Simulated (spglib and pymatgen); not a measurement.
**Ba$_{2}$EuSbO$_{6}$: one structure**

Space group Fm-3m (No. 225); a = b = c = 8.6212 Å, α = β = γ = 90.00°

```csv
atom,site,symmetry,x,y,z
Ba,8c,-43m,0.2500,0.2500,0.2500
Eu,4b,m-3m,0.5000,0.5000,0.5000
Sb,4a,m-3m,0.0000,0.0000,0.0000
O,24e,4m.m,0.0000,0.0000,0.2341
```

**Question.** Which lines does a powder of this crystal give with Cu Kα1 radiation (λ = 1.54056 Å)?

**Answer.** Simulated powder pattern, Cu Kα1, λ = 1.54056 Å (kinematic, ideal powder, no thermal factors, no anomalous dispersion; the 30 strongest lines at most, above 1 %, up to 2θ = 90°):

```json
[
 {"2θ (°)": "20.59", "d (Å)": "4.311", "I/Imax (%)": "1.0", "hkl": "(200)"},
 {"2θ (°)": "29.28", "d (Å)": "3.048", "I/Imax (%)": "100", "hkl": "(220)"},
 {"2θ (°)": "36.06", "d (Å)": "2.489", "I/Imax (%)": "1.1", "hkl": "(222)"},
 {"2θ (°)": "41.88", "d (Å)": "2.155", "I/Imax (%)": "29", "hkl": "(400)"},
 {"2θ (°)": "51.92", "d (Å)": "1.760", "I/Imax (%)": "41", "hkl": "(422)"},
 {"2θ (°)": "60.72", "d (Å)": "1.524", "I/Imax (%)": "18", "hkl": "(440)"},
 {"2θ (°)": "68.82", "d (Å)": "1.363", "I/Imax (%)": "18", "hkl": "(620)"},
 {"2θ (°)": "76.49", "d (Å)": "1.244", "I/Imax (%)": "6.0", "hkl": "(444)"},
 {"2θ (°)": "83.92", "d (Å)": "1.152", "I/Imax (%)": "21", "hkl": "(642)"}
]
```

The structure is the DFT-relaxed one (GGA, GGA+U or r2SCAN) of Materials Project entry mp-21370. Analysis: spglib and pymatgen, 0.01 Å.
